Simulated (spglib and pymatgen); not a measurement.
## Ca$_{2}$LaSbO$_{6}$: a form to analyse

Ca$_{2}$LaSbO$_{6}$: monoclinic, a = 5.7249 Å, b = 5.9340 Å, c = 10.0492 Å, α = 90.00°, β = 124.69°, γ = 90.00°.

Question: Compute d for (010) and (-1 2 -1) and their interplanar angle.

Answer: d(010) = 5.934 Å, d(-1 2 -1) = 2.221 Å, angle between normals 41.5°; both lie in the zone [-1 0 1].

Question: Compute d for (1 2 -1) and (-1 3 1) and their interplanar angle.

Answer: d(1 2 -1) = 2.634 Å, d(-1 3 1) = 1.870 Å, angle between normals 46.5°; both lie in the zone [101].

Question: Give the spacings of the planes (-2 3 1) and (2 -1 0) and the angle between them.

Answer: d(-2 3 1) = 1.597 Å, d(2 -1 0) = 2.188 Å, angle between normals 145.7°; both lie in the zone [1 2 -4].

Coordinates from mp-1227469 of the Materials Project (computed, not measured). By spglib and pymatgen, symprec 0.01 Å.
